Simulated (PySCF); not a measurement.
Gas-phase reaction: GaCl₃ + 3 GaH = 3 GaCl + GaH₃

Energies from PySCF, thermal terms from the rigid-rotor harmonic-oscillator model, ideal gas at 1 bar. † marks an energy on the PBE0/def2-TZVP geometry and frequencies; other levels use their own. MP2 freezes the core. 6-31G* has spherical d functions here. All species are closed-shell singlets. B3LYP is the form with VWN-RPA correlation. Ga: all electrons, no relativistic terms. GaH, GaH₃: computed as isolated molecules; such fragments, hydroxides, amides, oligomers or adducts are transient or little studied in the gas. MP2 isn't extrapolated to the basis-set limit.

```tsv
level	ΔH°(298 K), kJ
B3LYP/6-31G*	-289
B3LYP/def2-TZVP†	-281
BLYP/def2-TZVP†	___
HF/def2-TZVP†	-237
M06-2X/def2-TZVP†	-247
MP2/def2-SVP†	___
PBE/def2-SVP	___
ωB97M-V/def2-TZVP†	-266
ωB97X-V/def2-TZVP†	___
```

**Question.** What belongs in the gaps?

**Answer.** 
- BLYP/def2-TZVP†, ΔH°(298 K), kJ: -290
- MP2/def2-SVP†, ΔH°(298 K), kJ: -240
- PBE/def2-SVP, ΔH°(298 K), kJ: -280
- ωB97X-V/def2-TZVP†, ΔH°(298 K), kJ: -261
